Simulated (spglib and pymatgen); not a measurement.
Simulated powder pattern, Cu Kα1, λ = 1.54056 Å (kinematic, ideal powder, no thermal factors, no anomalous dispersion; the 14 strongest lines at most, above 1 %, up to 2θ = 90°):

```json
[
 {"2θ (°)": "21.17", "I/Imax (%)": "93"},
 {"2θ (°)": "21.93", "I/Imax (%)": "69"},
 {"2θ (°)": "22.91", "I/Imax (%)": "97"},
 {"2θ (°)": "23.44", "I/Imax (%)": "84"},
 {"2θ (°)": "23.97", "I/Imax (%)": "39"},
 {"2θ (°)": "26.22", "I/Imax (%)": "45"},
 {"2θ (°)": "26.78", "I/Imax (%)": "56"},
 {"2θ (°)": "27.46", "I/Imax (%)": "51"},
 {"2θ (°)": "36.13", "I/Imax (%)": "23"},
 {"2θ (°)": "36.24", "I/Imax (%)": "100"},
 {"2θ (°)": "36.96", "I/Imax (%)": "28"},
 {"2θ (°)": "38.66", "I/Imax (%)": "27"},
 {"2θ (°)": "38.73", "I/Imax (%)": "24"},
 {"2θ (°)": "38.81", "I/Imax (%)": "46"}
]
```

Question: Pick the candidate that matches the pattern.
(A) CsH4NF2, Pnma (No. 62), a = 7.3882 Å, b = 4.2017 Å, c = 13.7462 Å, α = β = γ = 90.00°
(B) Cs3H(SF6)2, Pba2 (No. 32), a = 10.2096 Å, b = 10.8021 Å, c = 6.6517 Å, α = β = γ = 90.00°
(C) Cs2CrH4F10, P2₁/c (No. 14), a = 7.7709 Å, b = 7.2205 Å, c = 10.7067 Å, α = γ = 90.00°, β = 117.30°

Answer: B, Cs3H(SF6)2, Pba2 (No. 32), a = 10.2096 Å, b = 10.8021 Å, c = 6.6517 Å, α = β = γ = 90.00°

Other candidates: CsH4NF2, DFT-relaxed, Materials Project mp-1198073; Cs2CrH4F10, DFT-relaxed, Materials Project mp-1204482.

Coordinates from mp-1226414 of the Materials Project (computed, not measured). Analysis: spglib and pymatgen, 0.01 Å.
